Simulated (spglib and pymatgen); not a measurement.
Space group P6₃/mmc (No. 194); a = b = 5.404 Å, c = 4.404 Å, α = β = 90.00°, γ = 120.00°

| atom | site | symmetry | x | y | z |
|---|---|---|---|---|---|
| Fe | 2d | -6m2 | 0.6667 | 0.3333 | 0.2500 |
| Re | 6h | mm2 | 0.1670 | 0.3340 | 0.2500 |

In a 2×2×2 supercell of the conventional cell, repeated periodically, the Fe atom at (0.6667, 0.3333, 0.2500) of the first cell is removed; no atom relaxes.

Task: Give the symmetry of the changed crystal and its independent sites.

Result: Hexagonal, point group -6m2 (order 12, from 24), Pearson symbol hP63. Sites in one of the equivalent settings:

Space group P-6m2 (No. 187); a = b = 10.809 Å, c = 8.808 Å, α = β = 90.00°, γ = 120.00°

```
atom  site  symmetry       x       y       z
----  ----  --------  ------  ------  ------
Fe      1b      -6m2  0.0000  0.0000  0.5000
Fe      3j       mm2  0.0000  0.5000  0.0000
Fe      3k       mm2  0.5000  0.5000  0.5000
Fe      6n       .m.  0.3333  0.1667  0.2500
Fe      2h       3m.  0.3333  0.6667  0.2500
Re      6n       .m.  0.0832  0.1664  0.2500
Re      6n       .m.  0.5832  0.1664  0.2500
Re     12o         1  0.0832  0.4168  0.2500
Re      6l       m..  0.2502  0.0003  0.0000
Re      6m       m..  0.2502  0.0003  0.5000
Re      3j       mm2  0.4997  0.2498  0.0000
Re      3k       mm2  0.4997  0.2498  0.5000
Re      3j       mm2  0.2502  0.5003  0.0000
Re      3k       mm2  0.2502  0.5003  0.5000
```

Structure: Materials Project mp-1184298, relaxed with DFT. Analysis: spglib and pymatgen, 0.01 Å.
